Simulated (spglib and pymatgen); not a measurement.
The cell below is in an arbitrary setting: basis, origin, orientation and order of atoms are not standard.

```cif
data_C2K4O14P2Sb2
_chemical_formula_sum 'C2 K4 O14 P2 Sb2'
_space_group_name_H-M_alt 'P 1'
_space_group_IT_number 1
_cell_length_a 9.26687
_cell_length_b 12.16358
_cell_length_c 9.94011
_cell_angle_alpha 35.194
_cell_angle_beta 85.403
_cell_angle_gamma 111.748
loop_
_space_group_symop_operation_xyz
  'x, y, z'
loop_
_atom_site_label
_atom_site_type_symbol
_atom_site_fract_x
_atom_site_fract_y
_atom_site_fract_z
_atom_site_occupancy
C1 C 0.81036 0.45359 0.37357 1
C2 C 0.24736 0.39059 0.22577 1
K1 K 0.28056 0.18469 0.76107 1
K2 K 0.77716 0.18129 0.31647 1
K3 K 0.77716 0.65949 0.83827 1
K4 K 0.28056 0.66289 0.28287 1
O1 O 0.68826 0.83149 0.45757 1
O2 O 0.68746 0.01029 0.05507 1
O3 O 0.98286 0.62609 0.26747 1
O4 O 0.03796 0.18119 0.93857 1
O5 O 0.68746 0.65109 0.41427 1
O6 O 0.24606 0.38929 0.35247 1
O7 O 0.44386 0.58709 0.94707 1
O8 O 0.01976 0.66299 0.66077 1
O9 O 0.81166 0.45489 0.24687 1
O10 O 0.37026 0.83389 0.54427 1
O11 O 0.07486 0.21809 0.33187 1
O12 O 0.61386 0.25709 0.65227 1
O13 O 0.36946 0.01269 0.14177 1
O14 O 0.37026 0.19309 0.18507 1
P1 P 0.27216 0.91539 0.39707 1
P2 P 0.78556 0.92879 0.20227 1
Sb1 Sb 0.33836 0.48159 0.86077 1
Sb2 Sb 0.71936 0.36259 0.73857 1
```

Q: Reduce this cell to its standard setting and name the space group.

A: Monoclinic, point group 2/m, Pearson symbol mP24; the primitive cell holds 24 atoms. Sites, in one of the equivalent choices of origin:

Space group P2₁/m (No. 11); a = 6.060 Å, b = 7.010 Å, c = 9.940 Å, α = 90.00°, β = 97.04°, γ = 90.00°

```csv
atom,site,symmetry,x,y,z
K,4f,1,0.2483,0.5109,0.2240
Sb,2e,m,0.8095,0.2500,0.3794
P,2e,m,0.2567,0.2500,0.5907
C,2e,m,0.7185,0.2500,0.1054
O,2e,m,0.2828,0.7500,0.0200
O,2e,m,0.9150,0.2500,0.1876
O,2e,m,0.5460,0.2500,0.1718
O,4f,1,0.1586,0.0704,0.6564
O,2e,m,0.1594,0.2500,0.4327
O,2e,m,0.5091,0.2500,0.6020
```

Structure: Materials Project mp-756981, relaxed with DFT. Worked out with spglib and pymatgen to 0.01 Å.
